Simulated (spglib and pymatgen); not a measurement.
# Cs2NaGdCl6 in Fm-3m

```cif
data_Cl24Cs8Gd4Na4
_chemical_formula_sum 'Cs8 Na4 Gd4 Cl24'
_space_group_name_H-M_alt 'Fm-3m'
_space_group_IT_number 225
_space_group_name_Hall '-F 4 2 3'
_cell_length_a 10.96976
_cell_length_b 10.96976
_cell_length_c 10.96976
_cell_angle_alpha 90.000
_cell_angle_beta 90.000
_cell_angle_gamma 90.000
loop_
_atom_site_label
_atom_site_type_symbol
_atom_site_symmetry_multiplicity
_atom_site_Wyckoff_symbol
_atom_site_fract_x
_atom_site_fract_y
_atom_site_fract_z
_atom_site_occupancy
Cs1 Cs 8 c 0.25000 0.25000 0.25000 1
Na1 Na 4 b 0.50000 0.50000 0.50000 1
Gd1 Gd 4 a 0.00000 0.00000 0.00000 1
Cl1 Cl 24 e 0.00000 0.00000 0.24383 1
```

Q: Decompose the zone-centre vibrations into irreducible representations and say which are IR or Raman active.

A: Point group m-3m, 10 atoms in the primitive cell, 30 modes. Γ = A1g + Eg + T1g + 2T2g + 5T1u + T2u. Acoustic: T1u. IR active: 4T1u. Raman active: A1g + Eg + 2T2g. Silent: T1g + T2u. (Labels as in phonopy's character tables, standard setting.)

Structure: Materials Project mp-1112657, relaxed with DFT. (spglib and pymatgen; tolerance 0.01 Å.)
